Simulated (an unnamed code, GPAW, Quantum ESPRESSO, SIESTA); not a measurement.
**Code comparison for FeN₂ (P1, 6 atoms in the cell)**

Self-consistent single point.

```yaml
crystal:
  lattice:
    - [3.87171, 0.00000, 0.00000]
    - [0.00000, 4.62945, 0.00000]
    - [0.00000, 0.00000, 2.57668]
  atoms:
    - { symbol: Fe, position: [0.01576, 0.00887, 0.52611] }
    - { symbol: Fe, position: [0.50031, 0.49290, 0.01579] }
    - { symbol: N, position: [0.85799, 0.40639, 0.50679] }
    - { symbol: N, position: [0.15640, 0.59066, 0.47330] }
    - { symbol: N, position: [0.34115, 0.09805, 0.00404] }
    - { symbol: N, position: [0.62839, 0.90312, 0.97397] }
```

Shared settings, as the unnamed code writes them: kpoints.mp_grid.grid = 5 4 7; scf.occupations.method = fermi_dirac; scf.occupations.width = 0.1 eV. Potentials and cutoffs stand in the table.

```json
[
 {"code": "SIESTA", "model": "LDA PW92+U, numerical atomic orbitals DZP, PseudoDojo LDA standard norm-conserving potentials (rewritten from UPF to PSML)", "pressure (GPa)": "-19.62", "largest force (eV/Å)": "3.589", "cutoff": "grid 400 Ry"},
 {"code": "unnamed code", "model": "LDA (PW92)+U, PAW files made with PBE", "pressure (GPa)": "-22.84", "largest force (eV/Å)": "3.982", "cutoff": "420 eV"},
 {"code": "GPAW", "model": "LDA (Perdew-Wang 92)+U, GPAW PAW datasets LDA (gpaw-data 1.0.1)", "pressure (GPa)": "–", "largest force (eV/Å)": "4.060", "cutoff": "950 eV"},
 {"code": "Quantum ESPRESSO", "model": "LDA (PZ)+U, PSlibrary ultrasoft (LDA) pseudopotentials", "pressure (GPa)": "-19.27", "largest force (eV/Å)": "3.932", "cutoff": "55 Ry"}
]
```

Size of the force on each atom (eV/Å): Sizes of forces hide their directions.

```json
[
 {"code": "SIESTA", "Fe1": "3.051", "Fe2": "1.129", "N3": "2.354", "N4": "3.179", "N5": "3.589", "N6": "0.978"},
 {"code": "unnamed code", "Fe1": "2.929", "Fe2": "1.098", "N3": "2.818", "N4": "3.476", "N5": "3.982", "N6": "1.538"},
 {"code": "GPAW", "Fe1": "3.049", "Fe2": "1.110", "N3": "2.815", "N4": "3.534", "N5": "4.060", "N6": "1.538"},
 {"code": "Quantum ESPRESSO", "Fe1": "3.099", "Fe2": "1.146", "N3": "2.680", "N4": "3.420", "N5": "3.932", "N6": "1.389"}
]
```

Hubbard term: [{species: Fe, l: d, u_eff: 3.0}] eV.

A dash marks a value that a program does not give, or that is left out as unsure.

On the unnamed code's run: spin polarisation is off, so a magnetic state, if there is one, cannot be reached. The U value is a test value, and with U on an open shell several self-consistent states can exist.

The spread over the programs that give each value: pressure within 3.57 GPa; largest force within 0.471 eV/Å.

SIESTA uses small atom-centred bases, whose incompleteness enters pressures, forces and empty levels differently from a plane-wave cutoff. The unnamed code's pressure is given at a fixed set of plane waves, as the other plane-wave codes print theirs; with its correction for the finite basis it is -22.10 GPa (the shift of 0.74 GPa shows how far the cutoff is from converged). The pressure of GPAW is left out: its cutoff lies under the one at which its stress was checked. The same LDA comes in different parametrisations, which differ slightly. The same U acts on different projectors in each program, which moves gaps, moments and pressures.

The shared mesh is coarse (it stands for a supercell whose shortest vector is 18 Å), so the values are not converged in it.

The starting cell comes from a database of computed structures (which also holds hypothetical and non-ambient phases and stackings), without a prior relaxation at this level. Its atoms were displaced at random from the sites of space group no. 58.

Keys are those of the unnamed code.
